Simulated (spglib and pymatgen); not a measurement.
Space group I4/mmm (No. 139); a = b = 4.1669 Å, c = 29.0264 Å, α = β = γ = 90.00°

| atom | site | symmetry | x | y | z |
|---|---|---|---|---|---|
| K | 2a | 4/mmm | 0.0000 | 0.0000 | 0.0000 |
| Na | 4e | 4mm | 0.0000 | 0.0000 | 0.3969 |
| Na | 4e | 4mm | 0.0000 | 0.0000 | 0.2017 |
| Cl | 4e | 4mm | 0.0000 | 0.0000 | 0.1054 |
| Cl | 2b | 4/mmm | 0.0000 | 0.0000 | 0.5000 |
| Cl | 4e | 4mm | 0.0000 | 0.0000 | 0.2993 |

Problem. How many optical modes are there at Γ, of which symmetry, and which show in IR and Raman spectra?

Solution. Point group 4/mmm, 10 atoms in the primitive cell, 30 modes. Γ = 4A1g + 4Eg + 6A2u + 6Eu. Acoustic: A2u + Eu. IR active: 5A2u + 5Eu. Raman active: 4A1g + 4Eg. Silent: none. (Labels as in phonopy's character tables, standard setting.)

Coordinates from mp-1223376 of the Materials Project (computed, not measured). By spglib and pymatgen, symprec 0.01 Å.
